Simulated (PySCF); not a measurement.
Gas-phase reaction: 2 H2SiNH = N2 + H + Si2H5

Computed with PySCF (xtb for GFN2) and rigid-rotor harmonic-oscillator thermochemistry at 1 bar. † marks an energy on the PBE0/def2-TZVP geometry and frequencies; other levels use their own. MP2 freezes the core. 6-31G* has spherical d functions here. Open shells (unrestricted): H (multiplicity 2), Si2H5 (multiplicity 2); the rest are closed-shell singlets. GFN2 has no spin-polarisation term. B3LYP is the form with VWN-RPA correlation. H2SiNH, Si2H5: computed as isolated molecules; such fragments, hydroxides, amides, oligomers or adducts are transient or little studied in the gas. MP2 isn't extrapolated to the basis-set limit.

```csv
level,"ΔH°(298 K), kJ"
B3LYP/6-31G*,75
GFN2-xTB,[?]
HF/def2-TZVP†,[?]
MP2/def2-SVP†,[?]
PBE/def2-SVP,81
PBE0/def2-SVP†,58
PBE0/def2-TZVP,[?]
LDA/def2-TZVP†,185
```

### Question
What belongs in the gaps?

### Answer

- GFN2-xTB, ΔH°(298 K), kJ: 608
- HF/def2-TZVP†, ΔH°(298 K), kJ: -64
- MP2/def2-SVP†, ΔH°(298 K), kJ: 32
- PBE0/def2-TZVP, ΔH°(298 K), kJ: 89
